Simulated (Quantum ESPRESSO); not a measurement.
Sr$_{2}$LuNbO$_{6}$, space group Fm-3m (No. 225):

```
LuNbSr2O6
1.0
    0.00000     4.16568     4.16568
    4.16568     0.00000     4.16568
    4.16568     4.16568     0.00000
Sr Lu Nb O
2 1 1 6
Direct
  0.25000   0.25000   0.25000
  0.75000   0.75000   0.75000
  0.50000   0.50000   0.50000
  0.00000   0.00000   0.00000
  0.75906   0.24094   0.24094
  0.24094   0.75906   0.75906
  0.24094   0.75906   0.24094
  0.75906   0.24094   0.75906
  0.24094   0.24094   0.75906
  0.75906   0.75906   0.24094
```
The cell comes from the Materials Project (a computed structure). It is Sr2LuNbO6 in Fm-3m; whether this form has been observed was not checked. Stability against distortions was not tested. Forces on the atoms reach 1.19 eV/Å at this level. The run has no spin polarisation.

```
site  Wyckoff letter  site symmetry
----  --------------  -------------
Sr                 c           -43m
Lu                 b           m-3m
Nb                 a           m-3m
O                  e            4mm
```

Cores are frozen. Against all-electron runs on small test molecules, this scheme's |Vzz| missed by −2 to +6 % on O.

Q: Where does symmetry force the field gradient to vanish or to be axial, and what does PBE PAW (JTH datasets; density from pw.x of a modified build of Quantum ESPRESSO, gradients reconstructed from it by a script) give?

A: 
| site | by symmetry | Vzz (a.u.) | η_Q |
|---|---|---|---|
| Sr | vanishes (cubic site) | 0 | – |
| Lu | vanishes (cubic site) | 0 | – |
| Nb | vanishes (cubic site) | 0 | – |
| O | axial, η = 0 (an axis of order 3 or more) | -0.150 | 0.00 |
